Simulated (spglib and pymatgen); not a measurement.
Space group Fm-3m (No. 225); a = b = c = 11.9756 Å, α = β = γ = 90.00°

| atom | site | symmetry | x | y | z |
|---|---|---|---|---|---|
| K | 4b | m-3m | 0.5000 | 0.5000 | 0.5000 |
| Cs | 8c | -43m | 0.2500 | 0.2500 | 0.2500 |
| Sb | 4a | m-3m | 0.0000 | 0.0000 | 0.0000 |
| Br | 24e | 4m.m | 0.0000 | 0.0000 | 0.2353 |

**Question.** Expand the sites to the full conventional cell.

**Answer.** 40 atoms, in fractional coordinates:

| atom | x | y | z |
|---|---|---|---|
| K | 0.0000 | 0.0000 | 0.5000 |
| K | 0.0000 | 0.5000 | 0.0000 |
| K | 0.5000 | 0.0000 | 0.0000 |
| K | 0.5000 | 0.5000 | 0.5000 |
| Cs | 0.2500 | 0.2500 | 0.2500 |
| Cs | 0.2500 | 0.2500 | 0.7500 |
| Cs | 0.2500 | 0.7500 | 0.2500 |
| Cs | 0.2500 | 0.7500 | 0.7500 |
| Cs | 0.7500 | 0.2500 | 0.2500 |
| Cs | 0.7500 | 0.2500 | 0.7500 |
| Cs | 0.7500 | 0.7500 | 0.2500 |
| Cs | 0.7500 | 0.7500 | 0.7500 |
| Sb | 0.0000 | 0.0000 | 0.0000 |
| Sb | 0.0000 | 0.5000 | 0.5000 |
| Sb | 0.5000 | 0.0000 | 0.5000 |
| Sb | 0.5000 | 0.5000 | 0.0000 |
| Br | 0.0000 | 0.0000 | 0.2353 |
| Br | 0.0000 | 0.0000 | 0.7647 |
| Br | 0.0000 | 0.2353 | 0.0000 |
| Br | 0.0000 | 0.2647 | 0.5000 |
| Br | 0.0000 | 0.5000 | 0.2647 |
| Br | 0.0000 | 0.5000 | 0.7353 |
| Br | 0.0000 | 0.7353 | 0.5000 |
| Br | 0.0000 | 0.7647 | 0.0000 |
| Br | 0.2353 | 0.0000 | 0.0000 |
| Br | 0.2353 | 0.5000 | 0.5000 |
| Br | 0.2647 | 0.0000 | 0.5000 |
| Br | 0.2647 | 0.5000 | 0.0000 |
| Br | 0.5000 | 0.0000 | 0.2647 |
| Br | 0.5000 | 0.0000 | 0.7353 |
| Br | 0.5000 | 0.2353 | 0.5000 |
| Br | 0.5000 | 0.2647 | 0.0000 |
| Br | 0.5000 | 0.5000 | 0.2353 |
| Br | 0.5000 | 0.5000 | 0.7647 |
| Br | 0.5000 | 0.7353 | 0.0000 |
| Br | 0.5000 | 0.7647 | 0.5000 |
| Br | 0.7353 | 0.0000 | 0.5000 |
| Br | 0.7353 | 0.5000 | 0.0000 |
| Br | 0.7647 | 0.0000 | 0.0000 |
| Br | 0.7647 | 0.5000 | 0.5000 |

The structure is the DFT-relaxed one (GGA, GGA+U or r2SCAN) of Materials Project entry mp-1112853. By spglib and pymatgen, symprec 0.01 Å.
